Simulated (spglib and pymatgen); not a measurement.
**Nd(PRu)2 in I4/mmm**

Space group I4/mmm (No. 139); a = b = 4.038 Å, c = 10.281 Å, α = β = γ = 90.00°

```
atom  site  symmetry       x       y       z
----  ----  --------  ------  ------  ------
Nd      2a     4/mmm  0.0000  0.0000  0.0000
P       4e       4mm  0.0000  0.0000  0.3626
Ru      4d      -4m2  0.0000  0.5000  0.2500
```

**Question.** Do the factor-group analysis of the Γ-point phonons.

**Answer.** Point group 4/mmm, 5 atoms in the primitive cell, 15 modes. Γ = A1g + B1g + 2Eg + 3A2u + 3Eu. Acoustic: A2u + Eu. IR active: 2A2u + 2Eu. Raman active: A1g + B1g + 2Eg. Silent: none. (Labels as in phonopy's character tables, standard setting.)

Coordinates from mp-568055 of the Materials Project (computed, not measured). By spglib and pymatgen, symprec 0.01 Å.
